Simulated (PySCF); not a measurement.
Gas-phase reaction: SnF2 + 2 O → SnO + F2O

Energies from PySCF, thermal terms from the rigid-rotor harmonic-oscillator model, ideal gas at 1 bar. † marks an energy on the PBE0/def2-TZVP geometry and frequencies. MP2 and CCSD(T) freeze the core. Open shells (unrestricted): O (multiplicity 3); the rest are closed-shell singlets. Spin-orbit splitting is ignored; it lowers the true energy and changes the entropy of O. Sn: scalar-relativistic def2 core potential, no spin-orbit coupling. MP2 isn't extrapolated to the basis-set limit. CCSD(T) isn't extrapolated to the basis-set limit. Warning, large T1 diagnostic: SnO (CCSD(T)/def2-TZVPP†).

M06-2X/def2-TZVP† gives ΔH°(298 K) = 125 kJ.

**Question.** What do PBE/def2-TZVP†, CCSD(T)/def2-TZVPP†, MP2/def2-SVP† give?

**Answer.** PBE/def2-TZVP†: -49 kJ; CCSD(T)/def2-TZVPP†: 96 kJ; MP2/def2-SVP†: 101 kJ. For scale, ΔH°(298 K) is 125 kJ at this level, 86 kJ at ωB97M-V/def2-TZVP†, and runs from -674 to 639 kJ over the 18 levels computed.
